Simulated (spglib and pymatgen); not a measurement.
**Hf4NiP in P4/mcc**

Space group P4/mcc (No. 124); a = 6.425 Å, b = 6.425 Å, c = 5.240 Å, α = 90.00°, β = 90.00°, γ = 90.00°

```csv
atom,site,symmetry,x,y,z
Hf,8m,m..,0.1576,0.3379,0.0000
Ni,2a,422,0.0000,0.0000,0.2500
P,2c,422,0.5000,0.5000,0.2500
```

Q: List all atoms of the conventional cell.

A: 12 atoms, in fractional coordinates:

```json
[
 {"atom": "Hf", "x": "0.1576", "y": "0.3379", "z": "0.0000"},
 {"atom": "Hf", "x": "0.1576", "y": "0.6621", "z": "0.5000"},
 {"atom": "Hf", "x": "0.3379", "y": "0.1576", "z": "0.5000"},
 {"atom": "Hf", "x": "0.3379", "y": "0.8424", "z": "0.0000"},
 {"atom": "Hf", "x": "0.6621", "y": "0.1576", "z": "0.0000"},
 {"atom": "Hf", "x": "0.6621", "y": "0.8424", "z": "0.5000"},
 {"atom": "Hf", "x": "0.8424", "y": "0.3379", "z": "0.5000"},
 {"atom": "Hf", "x": "0.8424", "y": "0.6621", "z": "0.0000"},
 {"atom": "Ni", "x": "0.0000", "y": "0.0000", "z": "0.2500"},
 {"atom": "Ni", "x": "0.0000", "y": "0.0000", "z": "0.7500"},
 {"atom": "P", "x": "0.5000", "y": "0.5000", "z": "0.2500"},
 {"atom": "P", "x": "0.5000", "y": "0.5000", "z": "0.7500"}
]
```

Structure: Materials Project mp-1102542, relaxed with DFT. Analysis: spglib and pymatgen, 0.01 Å.
